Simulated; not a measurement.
System: Si$_{2}$H$_{5}$, charge -1, multiplicity 1. It need not be the lowest isomer of its formula. Whether it binds its extra electron was not tested at this geometry. 
Structure (B3LYP-D3(BJ)/def2-TZVP minimum search):
```xyz
7

Si    -0.0025     0.2060     1.2648
Si     0.0003    -0.0717    -1.0945
H     -1.1137    -0.8368     1.4581
H      1.1454    -0.7965     1.4561
H      0.0239    -1.4314    -1.7538
H     -1.1840     0.5713    -1.7716
H      1.1597     0.6131    -1.7737
```
Charge -1, spin multiplicity 1.

Basis-set convergence of Hartree-Fock and CCSD correlation energies (hartree) with the program. Correlated levels leave the core frozen unless marked. No spin-orbit coupling. Non-relativistic.

```json
[
 {"basis": "def2-SVPD", "functions": "88", "E(HF)": "-580.56614", "E(corr, CCSD)": "-0.28491"},
 {"basis": "def2-TZVPPD", "functions": "181", "E(HF)": "(withheld)", "E(corr, CCSD)": "(withheld)"}
]
```

Question: Complete the blanks.

Answer: 
- def2-TZVPPD, E(HF): -580.76733
- def2-TZVPPD, E(corr, CCSD): -0.32723
